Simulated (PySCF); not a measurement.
ReO3Cl, SMILES [O]=[Re](=[O])(=[O])[Cl], multiplicity 1. Geometry: PBE0-D3(BJ)/def2-SVP. The spin state was assumed, not searched. The isomer is the one that the SMILES or the coordinates give; other isomers of the formula were not compared. The def2 effective core potentials stand for the cores of Re; spin–orbit coupling is left out.

Give the equilibrium geometry at PBE0-D3(BJ)/def2-SVP (PySCF confirms it by a frequency run) as Cartesian coordinates in Å, and its point group. (An estimate is asked for; the answer gives what the named calculation found.)

point group C3v.
```xyz
5

Re     0.0000     0.0000    -0.2095
O     -1.3752    -0.7940    -0.7899
O      0.0000     1.5879    -0.7899
O      1.3752    -0.7940    -0.7899
Cl     0.0000     0.0000     2.0392
```
